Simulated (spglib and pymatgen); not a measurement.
Given:

```xyz
6
Lattice="2.2476 -8.2542 0.0000 2.2476 8.2542 0.0000 0.0000 0.0000 4.6075" Properties=species:S:1:pos:R:3 pbc="T T T"
Pr     2.2476    -5.8867     2.3037
Pr     2.2476     5.8867     2.3037
Sn     2.2476    -3.1226     0.0000
Sn     2.2476     3.1226     0.0000
Sn     2.2476     0.0000     2.3037
Sn     0.0000     0.0000     0.0000
```

### Question
Find the space group, the conventional cell and the occupied Wyckoff positions.

### Answer
Orthorhombic, point group mmm, Pearson symbol oS12; the primitive cell holds 6 atoms. Sites, in one of the equivalent choices of origin:

Space group Cmmm (No. 65); a = 4.4953 Å, b = 16.5084 Å, c = 4.6075 Å, α = 90.00°, β = 90.00°, γ = 90.00°

```json
[
 {"atom": "Pr", "site": "4j", "symmetry": "m2m", "x": "0.5000", "y": "0.3566", "z": "0.5000"},
 {"atom": "Sn", "site": "4i", "symmetry": "m2m", "x": "0.0000", "y": "0.3108", "z": "0.0000"},
 {"atom": "Sn", "site": "2c", "symmetry": "mmm", "x": "0.0000", "y": "0.5000", "z": "0.5000"},
 {"atom": "Sn", "site": "2a", "symmetry": "mmm", "x": "0.0000", "y": "0.0000", "z": "0.0000"}
]
```

Structure: Materials Project mp-1025069, relaxed with DFT. By spglib and pymatgen, symprec 0.01 Å.
